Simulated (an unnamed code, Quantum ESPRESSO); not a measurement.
# Work function of Y(0001), 4 layers, one monolayer of Cl on fcc sites, part 2 of 6

How much energy does it take to lift an electron out of Y(0001), 4 layers, one monolayer of Cl on fcc sites, and how far do the settings matter?

Quantum ESPRESSO 7.5; plane-wave DFT, PBE, GBRV ultrasoft pseudopotentials; geometry and cross-check by the unnamed code with PAW datasets.

So far. Step 2 (Relaxation with the unnamed code): The relaxation lowers the energy by 33 meV an atom. Held were the atoms numbered 1 and 2; the forces quoted are those on the free ones.

**3. Self-consistent run**

A dipole correction (tefield, dipfield, eamp = 0) lets each face keep its own vacuum level; its ramp sits in the vacuum at emaxpos, and symmetry is switched off.

Level of this step: plane-wave DFT, PBE, GBRV ultrasoft pseudopotentials (Quantum ESPRESSO 7.5).

Input file scf.in:

```
&control
  prefix = 'scf'
  outdir = './out'
  pseudo_dir = './pseudo'
  calculation = 'scf'
  tprnfor = .true.
  tefield = .true.
  dipfield = .true.
/
&system
  ibrav = 0
  nat = 5
  ntyp = 2
  ecutwfc = 40
  ecutrho = 200
  occupations = 'smearing'
  smearing = 'mv'
  degauss = 0.02
  edir = 3
  emaxpos = 0.97
  eopreg = 0.04
  eamp = 0.0
/
&electrons
  conv_thr = 1e-07
  mixing_beta = 0.4
  electron_maxstep = 120
  mixing_mode = 'local-TF'
/
ATOMIC_SPECIES
  Y   88.9058  y_pbe_v1.4.uspp.F.UPF
  Cl  35.4500  cl_pbe_v1.4.uspp.F.UPF
CELL_PARAMETERS angstrom
  3.64999999999238 0.00000000000000 0.00000000000000
  1.82499999999619 3.16099272380660 0.00000000000000
  0.00000000000000 0.00000000000000 27.60122500000000
ATOMIC_POSITIONS crystal
  Y   0.666666666667 0.666666666667 0.300711290900
  Y   -0.000000000000 -0.000000000000 0.404586209500
  Y   0.666666666667 0.666666666667 0.509139601748
  Y   -0.000000000000 -0.000000000000 0.612715756262
  Cl  0.333333333333 0.333333333333 0.677462013879
K_POINTS automatic
  6 6 1 0 0 0
```

On the command line:

```sh
> OMP_NUM_THREADS=1 mpirun -n 2 pw.x -nk 2 -in scf.in > scf.out
```

The program printed:

```text
Program PWSCF v.7.5 starts
[citation notice left out]

     Parallel version (MPI & OpenMP), running on       2 processor cores
     Number of MPI processes:                 2
     Threads/MPI process:                     1

     MPI processes distributed on     1 nodes
[...]
Current dimensions of program PWSCF are:
     Max number of different atomic species (ntypx) = 10
     Max number of k-points (npk) =  40000
     Max angular momentum in pseudopotentials (lmaxx) =  4
     Presently no symmetry can be used with electric field

     K-points division:     npool     =       2
     Subspace diagonalization in iterative solution of the eigenvalue problem:
     a serial algorithm will be used

     G-vector sticks info
     --------------------
     sticks:   dense  smooth     PW     G-vecs:    dense   smooth      PW
     Sum         649     517    163               102583    73219   12987

     Using Slab Decomposition

     bravais-lattice index     =            0
     lattice parameter (alat)  =       6.8975  a.u.
     unit-cell volume          =    2149.0243 (a.u.)^3
     number of atoms/cell      =            5
     number of atomic types    =            2
     number of electrons       =        51.00
     number of Kohn-Sham states=           31
     kinetic-energy cutoff     =      40.0000  Ry
     charge density cutoff     =     200.0000  Ry
     scf convergence threshold =      1.0E-07
     mixing beta               =       0.4000
     number of iterations used =            8  local-TF  mixing
     Exchange-correlation=  SLA  PW   PBX  PBC
                           (   1   4   3   4   0   0   0)

     celldm(1)=   6.897500  celldm(2)=   0.000000  celldm(3)=   0.000000
     celldm(4)=   0.000000  celldm(5)=   0.000000  celldm(6)=   0.000000

     crystal axes: (cart. coord. in units of alat)
               a(1) = (   1.000000   0.000000   0.000000 )
               a(2) = (   0.500000   0.866025   0.000000 )
               a(3) = (   0.000000   0.000000   7.561979 )

     reciprocal axes: (cart. coord. in units 2 pi/alat)
               b(1) = (  1.000000 -0.577350  0.000000 )
               b(2) = (  0.000000  1.154701  0.000000 )
               b(3) = (  0.000000  0.000000  0.132241 )

     PseudoPot. # 1 for Y  read from file:
     ./pseudo/y_pbe_v1.4.uspp.F.UPF
     Pseudo is Ultrasoft + core correction, Zval = 11.0
     Generated by new atomic code, or converted to UPF format
     Using radial grid of  885 points,  6 beta functions with:
                l(1) =   0
                l(2) =   0
                l(3) =   1
                l(4) =   1
                l(5) =   2
                l(6) =   2
     Q(r) pseudized with  8 coefficients,  rinner =    1.200   1.200   1.200
                                                       1.200   1.200

     PseudoPot. # 2 for Cl read from file:
     ./pseudo/cl_pbe_v1.4.uspp.F.UPF
     Pseudo is Ultrasoft + core correction, Zval =  7.0
     Generated by new atomic code, or converted to UPF format
     Using radial grid of  909 points,  6 beta functions with:
                l(1) =   0
                l(2) =   0
                l(3) =   1
                l(4) =   1
                l(5) =   2
                l(6) =   2
     Q(r) pseudized with  8 coefficients,  rinner =    1.300   1.300   1.300
                                                       1.300   1.300

     atomic species   valence    mass     pseudopotential
     Y                11.00    88.90580     Y ( 1.00)
     Cl                7.00    35.45000     Cl( 1.00)

     No symmetry found

   Cartesian axes

     site n.     atom                  positions (alat units)
         1        Y      tau(   1) = (   1.0000000   0.5773503   2.2739726  )
         2        Y      tau(   2) = (   0.0000000   0.0000000   3.0594726  )
         3        Y      tau(   3) = (   1.0000000   0.5773503   3.8501032  )
         4        Y      tau(   4) = (   0.0000000   0.0000000   4.6333440  )
         5        Cl     tau(   5) = (   0.5000000   0.2886751   5.1229538  )

     number of k points=    20  Marzari-Vanderbilt smearing, width (Ry)=  0.0200
                       cart. coord. in units 2pi/alat
        k(    1) = (   0.0000000   0.0000000   0.0000000), wk =   0.0555556
        k(    2) = (   0.0000000   0.1924501   0.0000000), wk =   0.1111111
        k(    3) = (   0.0000000   0.3849002   0.0000000), wk =   0.1111111
        k(    4) = (   0.0000000  -0.5773503   0.0000000), wk =   0.0555556
        k(    5) = (   0.1666667  -0.0962250   0.0000000), wk =   0.1111111
        k(    6) = (   0.1666667   0.0962250   0.0000000), wk =   0.1111111
        k(    7) = (   0.1666667   0.2886751   0.0000000), wk =   0.1111111
        k(    8) = (   0.1666667  -0.6735753   0.0000000), wk =   0.1111111
        k(    9) = (   0.1666667  -0.4811252   0.0000000), wk =   0.1111111
        k(   10) = (   0.1666667  -0.2886751   0.0000000), wk =   0.1111111
[...]
k(   20) = (  -0.5000000  -0.2886751   0.0000000), wk =   0.0555556

     Dense  grid:   102583 G-vectors     FFT dimensions: (  32,  32, 240)

     Smooth grid:    73219 G-vectors     FFT dimensions: (  27,  27, 216)

     Initial potential from superposition of free atoms

     starting charge      50.9821, renormalised to      51.0000

     negative rho (up, down):  1.518E-02 0.000E+00

     Adding external electric field

     Computed dipole along edir(3) :
        Dipole               -0.0282 Ry au,         -0.0716 Debye
        Dipole field         -0.0002 Ry au,

        Potential amp.        0.0165 Ry
        Total length         50.0724 bohr

     Starting wfcs are   56 randomized atomic wfcs

     Self-consistent Calculation

     iteration #  1     ecut=    40.00 Ry     beta= 0.40
     Davidson diagonalization with overlap
     ethr =  1.00E-02,  avg # of iterations =  2.0

     negative rho (up, down):  1.525E-02 0.000E+00

     Adding external electric field

     Computed dipole along edir(3) :
        Dipole               -0.0572 Ry au,         -0.1453 Debye
        Dipole field         -0.0003 Ry au,

        Potential amp.        0.0335 Ry
        Total length         50.0724 bohr

     total energy              =    -404.74365352 Ry
[...]
Dipole               -0.1790 Ry au,         -0.4550 Debye
[...]
total energy              =    -404.72197699 Ry
     estimated scf accuracy    <       0.00535817 Ry

     iteration # 14     ecut=    40.00 Ry     beta= 0.40
[...]
negative rho (up, down):  1.493E-02 0.000E+00

[...]
Dipole               -0.1579 Ry au,         -0.4013 Debye
[...]
total energy              =    -404.72201303 Ry
     estimated scf accuracy    <       0.00088146 Ry

[...]
iteration # 19     ecut=    40.00 Ry     beta= 0.40
[...]
negative rho (up, down):  1.486E-02 0.000E+00

[...]
Dipole               -0.1554 Ry au,         -0.3950 Debye
[...]
total energy              =    -404.72194330 Ry
     estimated scf accuracy    <       0.00000935 Ry

     iteration # 20     ecut=    40.00 Ry     beta= 0.40
[...]
negative rho (up, down):  1.483E-02 0.000E+00

[...]
Dipole               -0.1566 Ry au,         -0.3980 Debye
[...]
total energy              =    -404.72194534 Ry
     estimated scf accuracy    <       0.00003853 Ry

     iteration # 21     ecut=    40.00 Ry     beta= 0.40
[...]
negative rho (up, down):  1.484E-02 0.000E+00

[...]
Dipole               -0.1563 Ry au,         -0.3974 Debye
[...]
total energy              =    -404.72194541 Ry
     estimated scf accuracy    <       0.00000733 Ry

     iteration # 22     ecut=    40.00 Ry     beta= 0.40
[...]
negative rho (up, down):  1.489E-02 0.000E+00

[...]
Dipole               -0.1556 Ry au,         -0.3955 Debye
[...]
total energy              =    -404.72194552 Ry
     estimated scf accuracy    <       0.00000026 Ry

     iteration # 23     ecut=    40.00 Ry     beta= 0.40
[...]
negative rho (up, down):  1.489E-02 0.000E+00

[...]
Dipole               -0.1561 Ry au,         -0.3969 Debye
[...]
total energy              =    -404.72194561 Ry
     estimated scf accuracy    <       0.00000122 Ry

     iteration # 24     ecut=    40.00 Ry     beta= 0.40
[...]
negative rho (up, down):  1.490E-02 0.000E+00

[...]
Dipole               -0.1561 Ry au,         -0.3968 Debye
[...]
total energy              =    -404.72194560 Ry
     estimated scf accuracy    <       0.00000069 Ry

     iteration # 25     ecut=    40.00 Ry     beta= 0.40
[...]
negative rho (up, down):  1.490E-02 0.000E+00

[...]
Dipole               -0.1561 Ry au,         -0.3969 Debye
[...]
total energy              =    -404.72194561 Ry
     estimated scf accuracy    <       0.00000040 Ry

     iteration # 26     ecut=    40.00 Ry     beta= 0.40
[...]
negative rho (up, down):  1.490E-02 0.000E+00

[...]
Dipole               -0.1549 Ry au,         -0.3936 Debye
[...]
End of self-consistent calculation

          k = 0.0000 0.0000 0.0000 (  9063 PWs)   bands (ev):

   -40.8264 -40.6595 -40.2922 -40.2146 -20.9025 -20.7957 -20.5963 -20.5963
   -20.4668 -20.4668 -20.3741 -20.0959 -20.0959 -20.0902 -20.0288 -20.0288
   -14.2146  -3.2075  -1.9387  -1.6538  -1.6538  -1.0726  -0.0104   1.2369
     2.4914   3.0576   3.4969   3.9033   3.9033   4.0242   4.0243

          k = 0.0000 0.1925 0.0000 (  9124 PWs)   bands (ev):

   -40.8179 -40.6504 -40.2829 -40.2070 -20.8846 -20.7665 -20.6908 -20.6178
   -20.5794 -20.4900 -20.3581 -20.1952 -20.1197 -20.1122 -20.0804 -20.0470
   -14.1414  -2.9842  -2.2545  -1.7470  -1.3943  -0.5676   0.4705   1.4946
     2.4707   2.6623   3.2174   3.2640   3.5161   3.9197   4.1178

          k = 0.0000 0.3849 0.0000 (  9184 PWs)   bands (ev):

   -40.8009 -40.6321 -40.2644 -40.1918 -20.8739 -20.8483 -20.7952 -20.7002
   -20.6603 -20.5358 -20.3893 -20.3515 -20.2191 -20.1663 -20.0997 -20.0838
   -13.9972  -3.1337  -2.6450  -1.9336  -0.1369   0.4321   1.1519   1.7046
     2.0309   2.3123   2.5357   2.7074   3.4173   3.6460   3.8252

          k = 0.0000-0.5774 0.0000 (  9186 PWs)   bands (ev):

   -40.7924 -40.6229 -40.2550 -40.1842 -20.9582 -20.8911 -20.8372 -20.6814
   -20.6801 -20.5584 -20.4550 -20.4092 -20.2211 -20.1892 -20.1192 -20.1023
   -13.9256  -3.4971  -2.5487  -2.0258   0.6902   0.8288   1.0967   1.5574
     1.8950   2.2201   2.3356   2.8773   3.4277   3.6574   4.0620

          k = 0.1667-0.0962 0.0000 (  9124 PWs)   bands (ev):

   -40.8179 -40.6504 -40.2829 -40.2070 -20.8846 -20.7665 -20.6908 -20.6178
   -20.5794 -20.4900 -20.3581 -20.1952 -20.1197 -20.1122 -20.0804 -20.0470
   -14.1414  -2.9842  -2.2545  -1.7470  -1.3943  -0.5676   0.4705   1.4946
     2.4707   2.6623   3.2174   3.2640   3.5161   3.9197   4.1178

          k = 0.1667 0.0962 0.0000 (  9124 PWs)   bands (ev):

   -40.8179 -40.6504 -40.2829 -40.2070 -20.8846 -20.7665 -20.6908 -20.6178
   -20.5794 -20.4900 -20.3581 -20.1952 -20.1197 -20.1122 -20.0804 -20.0470
   -14.1414  -2.9842  -2.2545  -1.7470  -1.3943  -0.5676   0.4705   1.4946
     2.4707   2.6623   3.2174   3.2640   3.5161   3.9197   4.1178

[...]
the Fermi energy is     2.3513 ev

!    total energy              =    -404.72194558 Ry
     estimated scf accuracy    <       0.00000003 Ry
     smearing contrib. (-TS)   =      -0.00385612 Ry
     internal energy E=F+TS    =    -404.71808946 Ry

     The total energy is F=E-TS. E is the sum of the following terms:
     one-electron contribution =   -2088.95303650 Ry
     hartree contribution      =    1045.75559993 Ry
     xc contribution           =    -118.76315991 Ry
     ewald contribution        =     757.24236678 Ry
     electric field correction =       0.00014024 Ry

     convergence has been achieved in  26 iterations

     negative rho (up, down):  1.490E-02 0.000E+00

     Forces acting on atoms (cartesian axes, Ry/au):

     atom    1 type  1   force =    -0.00000072    0.00000024    0.00666345
     atom    2 type  1   force =     0.00000090   -0.00000049   -0.00541478
     atom    3 type  1   force =    -0.00000024    0.00000091   -0.00021906
     atom    4 type  1   force =    -0.00000035    0.00000017   -0.00114419
     atom    5 type  2   force =     0.00000041   -0.00000083    0.00011458

     Total force =     0.008666     Total SCF correction =     0.000827

[...]
=------------------------------------------------------------------------------=
   JOB DONE.
=------------------------------------------------------------------------------=
[key lines of the parts left out:]
Dipole field         -0.0009 Ry au,
```

Numbers from this step:

| Item | Value |
| --- | --- |
| free energy | -5506.5226 eV |
| Fermi energy | 2.351 eV |
| dipole along the normal | -0.08195 e·Å |

The run needed 26 iterations to bring the estimated error under 1e-07 Ry; the largest force on any atom, held or free, is 0.17 eV/Å.

**4. Electrostatic potential**

The vacuum level is read from the electrostatic potential (plot_num = 11), averaged over planes.

Input file pot.in:

```
&inputpp
  prefix = 'scf'
  outdir = './out'
  filplot = 'pot.dat'
  plot_num = 11
/
```

On the command line:

```sh
> OMP_NUM_THREADS=1 mpirun -n 2 pp.x -in pot.in > pot.out
```

The program printed:

```text
[banner, memory and clock lines left out]
Program POST-PROC v.7.5 starts

          URL

     ./out/scf.save/

     IMPORTANT: XC functional enforced from input :
     Exchange-correlation= PBE
                           (   1   4   3   4   0   0   0)
     Any further DFT definition will be discarded
     Please, verify this is what you really want

     negative rho (up, down):  1.490E-02 0.000E+00

     Adding external electric field

     Computed dipole along edir(3) :
        Dipole               -0.1549 Ry au,         -0.3936 Debye
        Dipole field         -0.0009 Ry au,

        Potential amp.        0.0907 Ry
        Total length         50.0724 bohr

     Calling punch_plot, plot_num =  11

     Adding external electric field

     Computed dipole along edir(3) :
        Dipole               -0.1549 Ry au,         -0.3936 Debye
        Dipole field         -0.0009 Ry au,

        Potential amp.        0.0907 Ry
        Total length         50.0724 bohr

     Writing data to file  pot.dat
     Message from routine chdens:
     namelist plot not found or invalid, exiting
```

Numbers from this step:

```
work function of the upper face                                       : 4.588 eV
slope of the potential above                                          : 1.85e-5 eV/Å
upper vacuum line continued to the top atoms, over the Fermi level    : 4.588 eV
work function of the lower face                                       : 3.301 eV
slope of the potential below                                          : -0.001814 eV/Å
lower vacuum line continued to the bottom atoms, over the Fermi level : 3.291 eV
```

The potential energy, planar mean oscillates, so the rows of the table below give means over windows of 1 Å about each position, cut where the curve ends. Its maxima inside the range that stand out by 2 % of the span (Å: eV): 9.8: 0.949, 12.7: 0.756, 15.5: 0.952, 17.9: -3.30, 24.5: 4.59. Its minima: 8.3: -20.4, 11.2: -20.0, 14.0: -20.0, 16.9: -20.4, 18.6: -11.9.

Electrostatic potential energy of an electron, with the sawtooth; zero at the Fermi level. Potential energy, planar mean against z; means over each step:

```tsv
z (Å)	potential energy, planar mean (eV)
0	3.39
1	3.30
2	3.30
3	3.30
4	3.29
5	3.23
6	2.75
7	-0.164
8	-14.7
9	-6.89
10	-0.710
11	-15.6
12	-4.63
13	-1.81
14	-16.3
15	-2.82
16	-3.32
17	-16.6
18	-5.73
19	-6.29
20	3.82
21	4.56
22	4.59
23	4.59
24	4.59
25	4.59
26	4.59
27	4.29
```

Electrostatic potential energy in the ca plane at fractional y = 0.667, with atoms of Y within 0.2 Å of it. With pseudopotentials it is smooth inside the atoms' cores, unlike the true potential.

Values in eV, 6 rows by 16 columns, each cell a mean:
```
  0  -1   0  -6 -28  -7   1  -2   1   3   4   5   5   5   5   5
  0   2   2 -18 -44 -19   2   1   2   4   4   5   5   5   5   5
  1   1   1 -14 -43 -16   2   1   2   4   4   5   5   5   5   5
  0  -3  -1  -3 -16  -3   0  -4   0   2   4   5   5   5   5   5
  0  -9  -3   1   0   1  -3 -10  -3   0   4   5   5   5   5   5
  0  -8  -2   1  -2   1  -2  -8  -2   1   4   5   5   5   5   5
```
Columns run along c (16.0 Å, from fractional 0.36 to 0.93 of the cell; values clipped at the 3rd and 97th percentile), rows up along a (3.6 Å). Atoms in or near the plane, at fractional coordinates: Y at (0.51, 0.67).

The vacuum is flat to 1.8 meV/Å, so its level is well defined. Inside the slab the curve depends on the local part of the pseudopotentials; only the vacuum level has a meaning of its own.

**5. Density by pp.x**

The density shows how far the electrons spill into the vacuum.

Input file rho.in:

```
&inputpp
  prefix = 'scf'
  outdir = './out'
  filplot = 'rho.dat'
  plot_num = 0
/
```

On the command line:

```sh
> OMP_NUM_THREADS=1 mpirun -n 2 pp.x -in rho.in > rho.out
```

The program printed:

```text
[banner, memory and clock lines left out]
Program POST-PROC v.7.5 starts

          URL

     ./out/scf.save/

     IMPORTANT: XC functional enforced from input :
     Exchange-correlation= PBE
                           (   1   4   3   4   0   0   0)
     Any further DFT definition will be discarded
     Please, verify this is what you really want

     negative rho (up, down):  1.490E-02 0.000E+00

     Adding external electric field

     Computed dipole along edir(3) :
        Dipole               -0.1549 Ry au,         -0.3936 Debye
        Dipole field         -0.0009 Ry au,

        Potential amp.        0.0907 Ry
        Total length         50.0724 bohr

     Calling punch_plot, plot_num =   0
     Writing data to file  rho.dat
     Message from routine chdens:
     namelist plot not found or invalid, exiting
```

This step gave:

```
electrons by integration : 51.00 e
```

The valence density, planar mean oscillates, so the rows of the table below give means over windows of 2.88 Å about each position, cut where the curve ends. Its maxima inside the range that stand out by 2 % of the span (Å: e/Å³): 8.3: 0.614, 11.2: 0.615, 14.0: 0.615, 16.9: 0.614, 18.4: 0.429. Its minima: 9.8: 0.103, 12.7: 0.0977, 15.5: 0.104, 17.8: 0.267.

Mean over planes. Valence density, planar mean against z; means over each step:

z (Å), valence density, planar mean (e/Å³) and a bar:
```
     1.44      0.000 
     4.32      0.001 
     7.20      0.235 #####################
    10.08      0.335 ##############################
    12.96      0.330 #############################
    15.84      0.337 ##############################
    18.72      0.296 ##########################
    21.60      0.002 
    24.48      0.000
```

Valence density in the ca plane at fractional y = 0.667, with atoms of Y within 0.2 Å of it. It is the smooth field of the valence electrons, not physical close to the nuclei.

Ten steps, logarithmic in the rise over the least value, from '0' (0.0 e/Å³) to '9' (2.8 e/Å³), each cell a mean:
```
33334333335676533333333333321000000000000000
33333333357999743333322222110000000000000000
33333333369989853333322111100000000000000000
33333333369989953333322111100000000000000000
33333333357999743333322222110000000000000000
33333333335777533333333333321000000000000000
33344433333444333334444455431000000000000000
33455543333333333345554566532000000000000000
33455543333333333345554555532000000000000000
33345433333343333344544455431000000000000000
```
Columns run along c (16.0 Å, from fractional 0.36 to 0.93 of the cell), rows up along a (3.6 Å). Atoms in or near the plane, at fractional coordinates: Y at (0.51, 0.67).

The density integrates to 51.000 electrons, as the 51 of the input ask.

[end of part 2 of 6]

[Logs are printed without paths, hosts, clocks, repeated set-up lines and the standing remarks that a program may print on its own settings, such as how far it seeks lower states.]

[Hosts, paths, dates, database ids (printed as entryN), source tags and the programs' standing remarks are cut or masked in the printed files.]

[Maps of the electrostatic potential energy from the unnamed code leave out the sawtooth potential of an applied field or a dipole correction, so their vacuum need not be flat; planar profiles and work functions include it.]
